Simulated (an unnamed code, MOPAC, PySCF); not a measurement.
Reaction (SMILES): CCCF -> C[CH2] (C2H5) + [CH2]F (CH2F) (the C-C bond breaks)

Wanted: bond dissociation energy (enthalpy at 298 K), in kcal/mol. Conventions: dispersion terms only where a functional's name holds one; no spin-orbit coupling; non-relativistic; UHF or UKS for open shells; frozen cores in correlated levels; six Cartesian d functions in 6-31G* and its kin unless marked 5d. CBS marks a two-point X^-3 extrapolation of the correlation energy; Hartree-Fock from the larger set. The bracket is a focal-point correction in the basis named. Ab initio and DFT rows: single points at B3LYP-D3(BJ) geometries (unnamed code), with unscaled harmonic terms from B3LYP/6-31G* (unnamed code) at its own minima. Semi-empirical rows: MOPAC heats of formation at their own minima for 298 K.

```csv
species,coefficient,"E at B3LYP/6-31G* (unnamed code), Eh","E at M06-2X/def2-TZVPD (PySCF), Eh","H(298 K) - E, kcal/mol","heat of formation at AM1 (MOPAC), kcal/mol"
CCCF,-1,-218.37075,-218.36384,64.81,-72.76
[CH2]C (C2H5),+1,-79.15777,-79.13488,40.50,15.46
[CH2]F (CH2F),+1,-139.06417,-139.07391,18.13,-32.23
```

Coupled cluster (unnamed code) is a level with limits of its own, used here on species with T1 under 0.025 (0.045 for open shells) and stable references: RI-MP2/CBS(cc-pVTZ,cc-pVQZ)+[CCSD(T)-MP2]/cc-pVTZ. Value to compare with, RI-MP2/CBS(cc-pVTZ,cc-pVQZ)+[CCSD(T)-MP2]/cc-pVTZ (unnamed code): 92.5 kcal/mol. 1 Eh = 627.5095 kcal/mol.

Task: Compute it at each level from the table, and compare with RI-MP2/CBS(cc-pVTZ,cc-pVQZ)+[CCSD(T)-MP2]/cc-pVTZ (unnamed code).

Result: 
- B3LYP/6-31G*: the sum of coefficient times E is 0.14881 Eh, or 93.38 kcal/mol; the thermal terms add -6.18. Result: 87.2 kcal/mol. Its difference against RI-MP2/CBS(cc-pVTZ,cc-pVQZ)+[CCSD(T)-MP2]/cc-pVTZ (unnamed code) is -5.3 kcal/mol.
- M06-2X/def2-TZVPD: the sum of coefficient times E is 0.15505 Eh, or 97.30 kcal/mol; the thermal terms add -6.18. Result: 91.1 kcal/mol. Its difference against RI-MP2/CBS(cc-pVTZ,cc-pVQZ)+[CCSD(T)-MP2]/cc-pVTZ (unnamed code) is -1.4 kcal/mol.
- AM1: the sum of coefficient times heat of formation is 55.99 kcal/mol; it needs no thermal term. Its difference against RI-MP2/CBS(cc-pVTZ,cc-pVQZ)+[CCSD(T)-MP2]/cc-pVTZ (unnamed code) is -36.5 kcal/mol.
